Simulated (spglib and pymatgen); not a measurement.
LaAsS: a form to analyse

Space group Pnma (No. 62); a = 17.7883 Å, b = 3.9773 Å, c = 4.0749 Å, α = β = γ = 90.00°

```json
[
 {"atom": "La", "site": "4c", "symmetry": ".m.", "x": "0.1465", "y": "0.2500", "z": "0.7674"},
 {"atom": "As", "site": "4c", "symmetry": ".m.", "x": "0.0025", "y": "0.2500", "z": "0.3033"},
 {"atom": "S", "site": "4c", "symmetry": ".m.", "x": "0.1857", "y": "0.7500", "z": "0.2644"}
]
```

**Question.** Which reflections appear in the electron diffraction pattern down [1 -1 0]?

**Answer.** one of each Friedel pair, out to 0.98 1/Å (kinematic intensities, thin crystal, no double diffraction; above 0.5 % of the strongest):

| hkl | g (1/Å) | d (Å) | I (%) |
|---|---|---|---|
| 111 | 0.356 | 2.811 | 0.8 |
| 1 1 -1 | 0.356 | 2.811 | 0.8 |
| 002 | 0.491 | 2.037 | 100 |
| 112 | 0.554 | 1.804 | 5.0 |
| 1 1 -2 | 0.554 | 1.804 | 5.0 |
| 221 | 0.571 | 1.752 | 9.4 |
| 2 2 -1 | 0.571 | 1.752 | 9.4 |
| 113 | 0.780 | 1.282 | 1.2 |
| 1 1 -3 | 0.780 | 1.282 | 1.2 |
| 223 | 0.899 | 1.113 | 3.3 |
| 2 2 -3 | 0.899 | 1.113 | 3.3 |
| 004 | 0.982 | 1.019 | 11 |

Structure: Materials Project mp-1103471, relaxed with DFT. Worked out with spglib and pymatgen to 0.01 Å.
